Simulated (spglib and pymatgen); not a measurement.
Space group I4/mmm (No. 139); a = 4.161 Å, b = 4.161 Å, c = 8.456 Å, α = 90.00°, β = 90.00°, γ = 90.00°

```json
[
 {"atom": "Li", "site": "4d", "symmetry": "-4m2", "x": "0.0000", "y": "0.5000", "z": "0.2500"},
 {"atom": "Li", "site": "2b", "symmetry": "4/mmm", "x": "0.0000", "y": "0.0000", "z": "0.5000"},
 {"atom": "In", "site": "2a", "symmetry": "4/mmm", "x": "0.0000", "y": "0.0000", "z": "0.0000"}
]
```

All In atoms are moved by 0.15 Å along [110], the rest is kept.

Give the symmetry of the changed crystal and its independent sites.

Orthorhombic, point group mm2 (order 4, from 16), Pearson symbol oF16. Sites in one of the equivalent settings:

Space group Fmm2 (No. 42); a = c = 5.8852 Å, b = 8.4562 Å, α = β = γ = 90.00°

| atom | site | symmetry | x | y | z |
|---|---|---|---|---|---|
| Li | 8b | ..2 | 0.2500 | 0.2500 | 0.2500 |
| Li | 4a | mm2 | 0.5000 | 0.5000 | 0.5000 |
| In | 4a | mm2 | 0.0000 | 0.0000 | 0.0255 |

Coordinates from mp-976055 of the Materials Project (computed, not measured). By spglib and pymatgen, symprec 0.01 Å.
